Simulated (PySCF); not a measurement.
The group X on HS-X is varied. Gas-phase values, no solvent. One relaxed conformer stands for each flexible species; it need not be the lowest. Strings in code marks are SMILES.

All values below come from B3LYP-D3(BJ)/def2-TZVP in PySCF. All candidates: neutral, multiplicity 1. B3LYP has the VWN-RPA correlation part, as in Gaussian. Delta-SCF ions had no search for a lower state. Excitations are Tamm–Dancoff values on a coarser integration grid. The basis has no diffuse functions, so Rydberg states are missing or too high.

The vertical ionisation energy (Delta-SCF) comes out as 10.22 eV, the T1 excitation (TDA) is 5.44 eV and the HOMO–LUMO gap comes out as 7.46 eV.

**Question.** Name which member has these values.
(A) `NS`
(B) `SC1CC1` (H–S–C–C torsion 74°)
(C) `COC(=O)S` (C–O–C–S torsion 180°, O–C–S–H torsion 0°)
(D) `C[Si](C)(C)S` (C–Si–S–H torsion 180°)

**Answer.** C, `COC(=O)S` (C–O–C–S torsion 180°, O–C–S–H torsion 0°). The others give `NS`: 9.73 eV, 4.52 eV, 6.52 eV; `C[Si](C)(C)S` (C–Si–S–H torsion 180°): 9.10 eV, 5.39 eV, 6.98 eV; `SC1CC1` (H–S–C–C torsion 74°): 9.07 eV, 5.06 eV, 6.96 eV
